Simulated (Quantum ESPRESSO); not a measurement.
Output of a Quantum ESPRESSO run (abridged):

```
     file C.pbe-n-kjpaw_psl.1.0.0.UPF: wavefunction(s)  2S 2P renormalized
     Message from routine setup:
     using ibrav=0 with symmetry is DISCOURAGED, use correct ibrav instead
     G-vector sticks info
     --------------------
     sticks:   dense  smooth     PW     G-vecs:    dense   smooth      PW
     Sum         925     451    151                21923     7687    1377

     bravais-lattice index     =            0
     lattice parameter (alat)  =       5.4991  a.u.
     unit-cell volume          =     140.5502 (a.u.)^3
     number of atoms/cell      =            2
     number of atomic types    =            2
     number of electrons       =        18.00
     number of Kohn-Sham states=           13
     kinetic-energy cutoff     =      55.0000  Ry
     charge density cutoff     =     440.0000  Ry
     scf convergence threshold =      1.0E-10
     mixing beta               =       0.7000
     number of iterations used =            8  plain     mixing
     Exchange-correlation= SLA  PW   PBX  PBC
                           (   1   4   3   4   0   0   0)

     crystal axes: (cart. coord. in units of alat)
               a(1) = (   0.500000  -0.866025   0.000000 )
               a(2) = (   0.500000   0.866025   0.000000 )
               a(3) = (   0.000000   0.000000   0.975945 )

     reciprocal axes: (cart. coord. in units 2 pi/alat)
               b(1) = (  1.000000 -0.577350  0.000000 )
               b(2) = (  1.000000  0.577350 -0.000000 )
               b(3) = ( -0.000000  0.000000  1.024648 )

     ./W_pbe_v1.2.uspp.F.UPF
     Pseudo is Ultrasoft + core correction, Zval = 14.0
     Using radial grid of  923 points,  8 beta functions with:
     Q(r) pseudized with  6 coefficients,  rinner =    1.350   1.350   1.350
                                                       1.350   1.350   1.350
                                                       1.350

     ./C.pbe-n-kjpaw_psl.1.0.0.UPF
     Pseudo is Projector augmented-wave + core cor, Zval =  4.0
     Shape of augmentation charge: PSQ
     Using radial grid of 1073 points,  4 beta functions with:
     Q(r) pseudized with 0 coefficients

     atomic species   valence    mass     pseudopotential
     W                14.00   183.84000     W ( 1.00)
     C                 4.00    12.01100     C ( 1.00)

     12 Sym. Ops. (no inversion) found

   Cartesian axes

     site n.     atom                  positions (alat units)
         1        W      tau(   1) = (   0.0000000   0.0000000   0.0000000  )
         2        C      tau(   2) = (   0.5000000   0.2886751   0.4879725  )

   Crystallographic axes

     site n.     atom                  positions (cryst. coord.)
         1        W      tau(   1) = (  0.0000000  0.0000000  0.0000000  )
         2        C      tau(   2) = (  0.3333333  0.6666667  0.5000000  )

     number of k points=   264  Gaussian smearing, width (Ry)=  0.0200
                       cart. coord. in units 2pi/alat
        k(    1) = (   0.0000000   0.0000000   0.0000000), wk =   0.0004614
        k(    2) = (   0.0000000   0.0000000   0.0683099), wk =   0.0009227
        k(    3) = (   0.0000000   0.0000000   0.1366197), wk =   0.0009227
   [... 261 lines left out ...]

     Dense  grid:    21923 G-vectors     FFT dimensions: (  40,  40,  36)

     Smooth grid:     7687 G-vectors     FFT dimensions: (  25,  25,  25)

     Initial potential from superposition of free atoms

     starting charge      17.8996, renormalised to      18.0000

     negative rho (up, down):  6.199E-02 0.000E+00

     Self-consistent Calculation

     iteration #  1     ecut=    55.00 Ry     beta= 0.70
     Davidson diagonalization with overlap

---- Real-time Memory Report at c_bands before calling an iterative solver
           188 MiB given to the printing process from OS
            78 MiB allocation reported by mallinfo(arena+hblkhd)
------------------
     ethr =  1.00E-02,  avg # of iterations =  2.0

     negative rho (up, down):  6.419E-02 0.000E+00

     total energy              =    -177.35158959 Ry
     estimated scf accuracy    <       0.48877841 Ry

     iteration #  2     ecut=    55.00 Ry     beta= 0.70
     Davidson diagonalization with overlap

---- Real-time Memory Report at c_bands before calling an iterative solver
           252 MiB given to the printing process from OS
           101 MiB allocation reported by mallinfo(arena+hblkhd)
------------------
     ethr =  2.72E-03,  avg # of iterations =  2.0

     negative rho (up, down):  6.645E-02 0.000E+00

     total energy              =    -177.43152458 Ry
     estimated scf accuracy    <       0.96350951 Ry

     iteration #  3     ecut=    55.00 Ry     beta= 0.70
     Davidson diagonalization with overlap

---- Real-time Memory Report at c_bands before calling an iterative solver
           254 MiB given to the printing process from OS
           101 MiB allocation reported by mallinfo(arena+hblkhd)
------------------
     ethr =  2.72E-03,  avg # of iterations =  2.0

     negative rho (up, down):  6.678E-02 0.000E+00

     total energy              =    -177.60606164 Ry
     estimated scf accuracy    <       0.00249721 Ry

   [... 5 blocks of this kind left out ...]

     iteration #  9     ecut=    55.00 Ry     beta= 0.70
     Davidson diagonalization with overlap

---- Real-time Memory Report at c_bands before calling an iterative solver
           255 MiB given to the printing process from OS
           103 MiB allocation reported by mallinfo(arena+hblkhd)
------------------
     ethr =  7.05E-12,  avg # of iterations =  2.1

     negative rho (up, down):  6.715E-02 0.000E+00

     total energy              =    -177.60659560 Ry
     estimated scf accuracy    <          2.2E-10 Ry

     iteration # 10     ecut=    55.00 Ry     beta= 0.70
     Davidson diagonalization with overlap

---- Real-time Memory Report at c_bands before calling an iterative solver
           255 MiB given to the printing process from OS
           103 MiB allocation reported by mallinfo(arena+hblkhd)
------------------
     ethr =  1.20E-12,  avg # of iterations =  2.1

     negative rho (up, down):  6.715E-02 0.000E+00

     End of self-consistent calculation

          k = 0.0000 0.0000 0.0000 (   949 PWs)   bands (ev):

   -53.4530 -17.4401 -17.3388 -17.3388   6.1256  16.2668  17.2362  17.2362
    20.6415  23.7790  23.7790  26.1536  26.1536

     occupation numbers
     1.0000   1.0000   1.0000   1.0000   1.0000   1.0000   1.0000   1.0000
     0.3503   0.0000   0.0000   0.0000   0.0000

          k = 0.0000 0.0000 0.0683 (   961 PWs)   bands (ev):

   -53.4512 -17.4735 -17.3360 -17.3360   6.2341  16.2129  17.2856  17.2856
    20.6230  23.3893  23.3893  26.3924  26.3925

     occupation numbers
     1.0000   1.0000   1.0000   1.0000   1.0000   1.0000   1.0000   1.0000
     0.3867   0.0000   0.0000   0.0000   0.0000

   [... 262 blocks of this kind left out ...]

     the Fermi energy is    20.5676 ev

!    total energy              =    -177.60659560 Ry
     estimated scf accuracy    <          1.3E-12 Ry
     smearing contrib. (-TS)   =      -0.00078845 Ry
     internal energy E=F+TS    =    -177.60580715 Ry

     The total energy is F=E-TS. E is the sum of the following terms:
     one-electron contribution =     -10.78949928 Ry
     hartree contribution      =      17.15227842 Ry
     xc contribution           =     -45.93644729 Ry
     ewald contribution        =    -131.86409146 Ry
     one-center paw contrib.   =      -6.16804753 Ry
      -> PAW hartree energy AE =       7.76461481 Ry
      -> PAW hartree energy PS =      -7.75628432 Ry
      -> PAW xc energy AE      =     -10.24955460 Ry
      -> PAW xc energy PS      =       4.07317658 Ry
      -> total E_H with PAW    =      17.16060891 Ry
      -> total E_XC with PAW   =     -52.11282531 Ry

     convergence has been achieved in  10 iterations

     negative rho (up, down):  6.715E-02 0.000E+00

     Forces acting on atoms (cartesian axes, Ry/au):

     atom    1 type  1   force =     0.00000000    0.00000000    0.00000000
     atom    2 type  2   force =     0.00000000    0.00000000    0.00000000

     Total force =     0.000000     Total SCF correction =     0.000000

     negative rho (up, down):  6.715E-02 0.000E+00
          total   stress  (Ry/bohr**3)                   (kbar)     P=       49.15
   0.00034559  -0.00000000   0.00000000           50.84       -0.00        0.00
   0.00000000   0.00034559   0.00000000            0.00       50.84        0.00
   0.00000000   0.00000000   0.00031112            0.00        0.00       45.77

   JOB DONE.
```

**Question.** What input produced this log?

**Answer.** Other spellings and defaults could give the same log, and not every line can be read from it. The input that was run (DFT, PBE, plane waves, SSSP 1.1.2 precision (PBE) pseudopotentials):

```fortran
&CONTROL
    calculation = 'scf'
    prefix = 'WC'
    outdir = './tmp/'
    pseudo_dir = './'
    verbosity = 'high'
    tprnfor = .true.
    tstress = .true.
/
&SYSTEM
    ibrav = 0
    celldm(1) = 5.4991030281
    nat = 2
    ntyp = 2
    ecutwfc = 55
    ecutrho = 440
    occupations = 'smearing'
    smearing = 'gauss'
    degauss = 0.019992
/
&ELECTRONS
    conv_thr = 1e-10
/
ATOMIC_SPECIES
W    183.8400  W_pbe_v1.2.uspp.F.UPF
C     12.0110  C.pbe-n-kjpaw_psl.1.0.0.UPF
CELL_PARAMETERS {alat}
   0.5000000000    -0.8660254038     0.0000000000
   0.5000000000     0.8660254038     0.0000000000
   0.0000000000     0.0000000000     0.9759450162
ATOMIC_POSITIONS {angstrom}
W     0.0000000000    0.0000000000    0.0000000000
C     1.4550000014    0.8400446425    1.4200000000
K_POINTS {automatic}
17 17 15  0 0 0
```

The starting cell has typed, rounded lattice constants, without a prior relaxation at this level. Spin polarisation is off. With a pressure of about 5 GPa the cell is away from its equilibrium volume at this level.
